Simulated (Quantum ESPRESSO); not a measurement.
# GaN/SiC(110) interfaces, stepped through the in-plane cubic lattice constant, part 4 of 10

Aim: how the results for GaN/SiC(110) interfaces change with the in-plane cubic lattice constant.

Quantum ESPRESSO 7.5; plane-wave DFT, PBE, GBRV ultrasoft pseudopotentials.

So far. Step 2 (Variable-cell relaxation, 4.34 Å):  The last row is no step: it is a fresh SCF in the final cell with a new plane-wave basis, +0 meV from the row before. Step 5 (Relaxing cell and ions, 4.34 Å):  The last row is no step: it is a fresh SCF in the final cell with a new plane-wave basis, +0 meV from the row before.

### Step 6. SCF with pw.x, 4.34 Å

Contents of m0.bulk.in:

```
&control
  prefix = 'm0.bulk'
  outdir = './out'
  pseudo_dir = './pseudo'
  calculation = 'scf'
  tprnfor = .true.
/
&system
  ibrav = 0
  nat = 4
  ntyp = 2
  ecutwfc = 40
  ecutrho = 200
  occupations = 'smearing'
  smearing = 'fd'
  degauss = 0.002
  nbnd = 12
/
&electrons
  conv_thr = 1e-09
  mixing_beta = 0.4
  electron_maxstep = 120
/
ATOMIC_SPECIES
  Si  28.0850  si_pbe_v1.uspp.F.UPF
  C   12.0110  c_pbe_v1.2.uspp.F.UPF
CELL_PARAMETERS angstrom
  4.34000000000000 0.00000000000000 0.00000000000000
  0.00000000000000 3.06884343000000 0.00000000000000
  0.00000000000000 0.00000000000000 3.10837685200000
ATOMIC_POSITIONS crystal
  Si  -0.000614616300 0.000000000000 0.000000000000
  C   0.250614043000 0.500000000000 0.000000000000
  Si  0.499385464500 0.500000000000 0.500000000000
  C   0.750615108800 0.000000000000 0.500000000000
K_POINTS automatic
  6 8 8 0 0 0
```

Launch:

```sh
OMP_NUM_THREADS=1 mpirun -n 4 pw.x -nk 4 -in m0.bulk.in > m0.bulk.out
```

The program printed:

```text
[banner, memory and clock lines left out]
Program PWSCF v.7.5 starts
[citation notice left out]

[...]
Message from routine setup:
[...]
bravais-lattice index     =            0
     lattice parameter (alat)  =       8.2014  a.u.
     unit-cell volume          =     279.3796 (a.u.)^3
     number of atoms/cell      =            4
     number of atomic types    =            2
     number of electrons       =        16.00
     number of Kohn-Sham states=           12
     kinetic-energy cutoff     =      40.0000  Ry
     charge density cutoff     =     200.0000  Ry
     scf convergence threshold =      1.0E-09
     mixing beta               =       0.4000
     number of iterations used =            8  plain     mixing
     Exchange-correlation= SLA  PW   PBE  PBE
                           (   1   4   3   4   0   0   0)

[...]
PseudoPot. # 1 for Si read from file:
     ./pseudo/si_pbe_v1.uspp.F.UPF
     Pseudo is Ultrasoft + core correction, Zval =  4.0
     Generated by new atomic code, or converted to UPF format
     Using radial grid of  899 points,  6 beta functions with:
                l(1) =   0
                l(2) =   0
                l(3) =   1
                l(4) =   1
                l(5) =   2
                l(6) =   2
     Q(r) pseudized with  8 coefficients,  rinner =    0.900   0.900   0.900
                                                       0.900   0.900

     PseudoPot. # 2 for C  read from file:
     ./pseudo/c_pbe_v1.2.uspp.F.UPF
     Pseudo is Ultrasoft + core correction, Zval =  4.0
     Generated by new atomic code, or converted to UPF format
     Using radial grid of  721 points,  4 beta functions with:
                l(1) =   0
                l(2) =   0
                l(3) =   1
                l(4) =   1
     Q(r) pseudized with  8 coefficients,  rinner =    1.100   1.100   1.100

     atomic species   valence    mass     pseudopotential
     Si                4.00    28.08500     Si( 1.00)
     C                 4.00    12.01100     C ( 1.00)

      4 Sym. Ops. (no inversion) found

[...]
number of k points=   100  Fermi-Dirac smearing, width (Ry)=  0.0020

     Number of k-points >= 100: set verbosity='high' to print them.

     Dense  grid:    13361 G-vectors     FFT dimensions: (  40,  27,  27)

     Smooth grid:     9565 G-vectors     FFT dimensions: (  36,  24,  24)

     Initial potential from superposition of free atoms

     starting charge      15.9986, renormalised to      16.0000
     Starting wfcs are   16 randomized atomic wfcs

     per-process dynamical memory:    21.3 Mb

     Self-consistent Calculation

     iteration #  1     ecut=    40.00 Ry     beta= 0.40
     Davidson diagonalization with overlap
     ethr =  1.00E-02,  avg # of iterations =  3.4

     total energy              =     -42.09541040 Ry
     estimated scf accuracy    <       0.86568472 Ry

     iteration #  2     ecut=    40.00 Ry     beta= 0.40
[...]
total energy              =     -42.22941328 Ry
     estimated scf accuracy    <       0.03032940 Ry

     iteration #  3     ecut=    40.00 Ry     beta= 0.40
[...]
total energy              =     -42.23290827 Ry
     estimated scf accuracy    <       0.00855657 Ry

     iteration #  4     ecut=    40.00 Ry     beta= 0.40
[...]
total energy              =     -42.23355195 Ry
     estimated scf accuracy    <       0.00072378 Ry

     iteration #  5     ecut=    40.00 Ry     beta= 0.40
[...]
total energy              =     -42.23356218 Ry
     estimated scf accuracy    <       0.00030114 Ry

     iteration #  6     ecut=    40.00 Ry     beta= 0.40
[...]
total energy              =     -42.23356192 Ry
     estimated scf accuracy    <       0.00005416 Ry

[...]
iteration #  9     ecut=    40.00 Ry     beta= 0.40
[...]
total energy              =     -42.23358596 Ry
     estimated scf accuracy    <       0.00000018 Ry

     iteration # 10     ecut=    40.00 Ry     beta= 0.40
[...]
total energy              =     -42.23358609 Ry
     estimated scf accuracy    <          5.1E-09 Ry

     iteration # 11     ecut=    40.00 Ry     beta= 0.40
[...]
total energy              =     -42.23358609 Ry
     estimated scf accuracy    <          1.6E-09 Ry

     iteration # 12     ecut=    40.00 Ry     beta= 0.40
[...]
End of self-consistent calculation

     Number of k-points >= 100: set verbosity='high' to print the bands.

     the Fermi energy is    10.0865 ev

!    total energy              =     -42.23358609 Ry
     estimated scf accuracy    <          3.8E-11 Ry
     smearing contrib. (-TS)   =      -0.00000000 Ry
     internal energy E=F+TS    =     -42.23358609 Ry

     The total energy is F=E-TS. E is the sum of the following terms:
     one-electron contribution =      11.19394761 Ry
     hartree contribution      =       4.66966878 Ry
     xc contribution           =     -16.24000070 Ry
     ewald contribution        =     -41.85720178 Ry

     convergence has been achieved in  12 iterations

     Forces acting on atoms (cartesian axes, Ry/au):

     atom    1 type  1   force =    -0.00018103    0.00000000    0.00000000
     atom    2 type  2   force =     0.00018325    0.00000000    0.00000000
     atom    3 type  1   force =    -0.00018103    0.00000000    0.00000000
     atom    4 type  2   force =     0.00017882    0.00000000    0.00000000

     Total force =     0.000362     Total SCF correction =     0.000001

[...]
```

Wall time 8.3 s (4 MPI ranks of Intel Xeon at 2.70GHz, shared host); peak memory 0.29 GiB; 31 s of CPU time.

Numbers from this step:

```
free energy                          : -574.6172 eV
Fermi energy                         : 10.09 eV
valence top, on the run's zero       : 9.501 eV
conduction bottom, on the run's zero : 10.78 eV
gap by band count                    : 1.275 eV
```

### Step 7. Potential by pp.x, 4.34 Å

Contents of m0.bulk.pot.in:

```
&inputpp
  prefix = 'm0.bulk'
  outdir = './out'
  filplot = 'm0.bulk.pot.dat'
  plot_num = 11
/
```

Launch:

```sh
OMP_NUM_THREADS=1 mpirun -n 4 pp.x -in m0.bulk.pot.in > m0.bulk.pot.out
```

The program printed:

```text
[banner, memory and clock lines left out]
Program POST-PROC v.7.5 starts

          URL

     ./out/m0.bulk.save/

     IMPORTANT: XC functional enforced from input :
     Exchange-correlation= PBE
                           (   1   4   3   4   0   0   0)
     Any further DFT definition will be discarded
     Please, verify this is what you really want

     Calling punch_plot, plot_num =  11
     Writing data to file  m0.bulk.pot.dat
     Message from routine chdens:
     namelist plot not found or invalid, exiting
```

The job ended after 1.3 s (4 MPI ranks; peak memory 0.09 GiB; 3.5 s of CPU time).

Electrostatic potential energy of an electron; zero at the highest filled level of the SCF mesh. Table of potential energy, planar mean by z:

```
z (Å)  potential energy, planar mean (eV)
 0.00                               -12.1
 0.12                               -11.5
 0.23                               -10.1
 0.46                               -6.01
 0.58                               -4.26
 0.69                               -3.18
 0.81                               -2.95
 1.04                               -5.07
 1.15                               -7.05
 1.27                               -9.16
 1.38                               -10.9
 1.61                               -11.9
 1.73                               -10.9
 1.84                               -9.16
 1.96                               -7.05
 2.19                               -3.63
 2.30                               -2.95
 2.42                               -3.18
 2.53                               -4.26
 2.76                               -8.12
 2.88                               -10.1
 2.99                               -11.5
```

(Continued in part 5 of 10.)

[Logs are printed without paths, hosts, clocks, repeated set-up lines and the standing remarks that a program may print on its own settings, such as how far it seeks lower states.]

[Hosts, paths, dates, database ids (printed as entryN), source tags and the programs' standing remarks are cut or masked in the printed files.]

[Maps of the electrostatic potential energy from the unnamed code leave out the sawtooth potential of an applied field or a dipole correction, so their vacuum need not be flat; planar profiles and work functions include it.]
